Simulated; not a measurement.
Defect: Rb vacancy in Rb2GeSe3 (C2/m), charge state -1. Level of theory: PBE, PAW (plane waves to 420 eV).

48-site cell at the relaxed PBE lattice, the Γ point alone, smearing 0.01 eV, spin-restricted, no finite-size correction. No zero-point or tunnelling terms. The charge state is imposed; whether it is stable for some Fermi level was not computed. Forms of the defect that were not tried may lie lower.

Image 2 of the converged band (one Rb atom jumps into the vacancy from a nearby Rb site), 0.14 eV above the start, with the true forces in eV/Å:

```xyz
47
Lattice="14.336 0.000 -0.095 0.000 14.519 0.000 -5.874 0.000 8.512" Properties=species:S:1:pos:R:3:forces:R:3 pbc="T T T"
Rb    -2.105     7.263     7.087   -0.0017    0.0019    0.0035
Rb    10.252     0.000     1.338   -0.0010   -0.0001    0.0081
Rb    10.734     7.262     1.554   -0.0028   -0.0006    0.0004
Rb     9.507     3.445     5.288   -0.0013   -0.0022    0.0007
Rb     9.512    11.071     5.298   -0.0010    0.0019    0.0003
Rb    -0.874     3.607     3.185   -0.0065   -0.0007    0.0046
Rb    -0.866    10.927     3.194   -0.0068    0.0009    0.0051
Ge     7.851     3.698     1.578   -0.0024   -0.0088   -0.0035
Ge     7.855    10.824     1.594   -0.0096    0.0099   -0.0094
Ge     0.698     3.694     6.989   -0.0234    0.0006   -0.0062
Ge     0.702    10.834     7.006   -0.0160   -0.0018   -0.0078
Se    -1.587     3.791     6.587    0.0025    0.0258   -0.0021
Se    -1.581    10.741     6.599   -0.0020   -0.0283   -0.0054
Se    10.166     3.672     1.894   -0.0076   -0.0117   -0.0078
Se    10.171    10.849     1.904   -0.0006    0.0143   -0.0053
Se     0.201     5.451     0.098   -0.0055    0.0057   -0.0037
Se    -0.217    12.702    -0.199   -0.0157    0.0084    0.0149
Se    -0.220     1.822    -0.207   -0.0171   -0.0056    0.0142
Se     0.186     9.072     0.079   -0.0061   -0.0025    0.0004
Se    -1.131     0.008     3.133   -0.0038   -0.0003    0.0465
Se    -0.603     7.273     3.481   -0.0013    0.0010    0.0032
Se     8.886    -0.003     4.791   -0.0020   -0.0003    0.0063
Se     9.301     7.246     5.082   -0.0034    0.0022   -0.0035
Rb     5.034     3.529     6.976    0.0033    0.0077    0.0003
Rb     5.052    10.985     6.983    0.0003   -0.0088    0.0005
Rb     3.526     3.483     1.422    0.0028   -0.0042   -0.0066
Rb     3.536    11.046     1.434    0.0033    0.0039   -0.0074
Rb     1.227     0.000     5.506    0.2248    0.0036   -0.1059
Rb     2.335     7.268     5.359   -0.0048   -0.0004   -0.0007
Rb     5.878     0.006     3.103    0.0044   -0.0008    0.0018
Rb     6.325     7.256     3.249    0.0012    0.0005   -0.0046
Ge     0.373     0.006     1.357    0.0098   -0.0024    0.0213
Ge     0.803     7.271     1.631    0.0014   -0.0030   -0.0040
Ge     7.568     0.000     6.691    0.0055   -0.0005    0.0209
Ge     7.961     7.253     6.975    0.0025   -0.0046    0.0026
Se     5.237    -0.003     6.446   -0.0195   -0.0003    0.0014
Se     5.640     7.245     6.680   -0.0077    0.0007   -0.0040
Se     2.625     0.005     1.924   -0.0329    0.0024    0.0267
Se     3.109     7.281     1.998   -0.0050    0.0003    0.0010
Se     7.117     1.894     0.092   -0.0302   -0.0108   -0.0054
Se     7.281     9.029     0.010   -0.0005    0.0043   -0.0034
Se     7.277     5.495    -0.003    0.0014   -0.0024    0.0033
Se     7.116    12.631     0.114   -0.0289    0.0053   -0.0012
Se     6.460     3.725     3.438    0.0024    0.0000   -0.0005
Se     6.465    10.788     3.455    0.0042    0.0019    0.0004
Se     2.074     3.567     5.122   -0.0009   -0.0061    0.0046
Se     2.081    10.967     5.140   -0.0017    0.0039    0.0051
```
